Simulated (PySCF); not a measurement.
Gas-phase reaction: 2 TeF6 + H2Te = 3 TeF4 + H2

Computed with PySCF and rigid-rotor harmonic-oscillator thermochemistry at 1 bar. † marks an energy on the PBE0/def2-TZVP geometry and frequencies; other levels use their own. MP2 freezes the core. All species are closed-shell singlets. Te: scalar-relativistic def2 core potential, no spin-orbit coupling. MP2 isn't extrapolated to the basis-set limit; its ΔH°(298 K) is -109.8 kJ in def2-SVP and -141.2 kJ in def2-TZVPP. The harmonic model lacks anharmonicity and excited electronic states, which grow with temperature; levels with a mode under 35 cm⁻¹ are left out.

```csv
level,"ΔE electronic, kJ","ΔH°(298 K), kJ","ΔS°(298 K), J/K","ΔG°(1800 K), kJ"
HF/def2-TZVP†,-74,-83,213,-469
MP2/def2-SVP†,-100,-110,213,-496
MP2/def2-TZVPP†,-132,-141,213,-527
PBE/def2-SVP,-203,-210,214,-596
PBE/def2-TZVP†,-237,-247,213,-633
PBE0/def2-SVP†,-174,-184,213,-570
PBE0/def2-TZVP,-163,-173,213,-559
LDA/def2-TZVP†,-177,-186,213,-572
ωB97M-V/def2-TZVP†,-161,-171,213,-557
```
ΔH° is lowest at PBE/def2-TZVP† and highest at HF/def2-TZVP†. No reference value is set beside these.
